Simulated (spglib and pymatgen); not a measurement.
Space group I-43m (No. 217); a = 8.2040 Å, b = 8.2040 Å, c = 8.2040 Å, α = 90.00°, β = 90.00°, γ = 90.00°

```json
[
 {"atom": "Ni", "site": "6b", "symmetry": "-42.m", "x": "0.0000", "y": "0.0000", "z": "0.5000"},
 {"atom": "Sb", "site": "8c", "symmetry": ".3m", "x": "0.3381", "y": "0.3381", "z": "0.3381"},
 {"atom": "O", "site": "12e", "symmetry": "2.mm", "x": "0.0000", "y": "0.0000", "z": "0.2520"},
 {"atom": "F", "site": "12d", "symmetry": "-4..", "x": "0.0000", "y": "0.2500", "z": "0.5000"}
]
```

Problem. What layers does a cut along (001) meet, and what is the surface unit cell?

Solution. Surface mesh 8.204 Å × 8.204 Å, angle 90.0°, area 67.31 Å². The stacking repeats (up to a lateral shift) every 4.102 Å. Layers (atoms within 0.1 Å grouped), per mesh:

```json
[
 {"layer": "1", "height (Å)": "0.00", "atoms": "Sb2", "gap to next (Å)": "0.72"},
 {"layer": "2", "height (Å)": "0.72", "atoms": "O2 F2", "gap to next (Å)": "0.72"},
 {"layer": "3", "height (Å)": "1.45", "atoms": "Sb2", "gap to next (Å)": "1.33"},
 {"layer": "4", "height (Å)": "2.77", "atoms": "F4 Ni3 O4", "gap to next (Å)": "1.33"}
]
```

Structure: Materials Project mp-1105117, relaxed with DFT. Analysis: spglib and pymatgen, 0.01 Å.
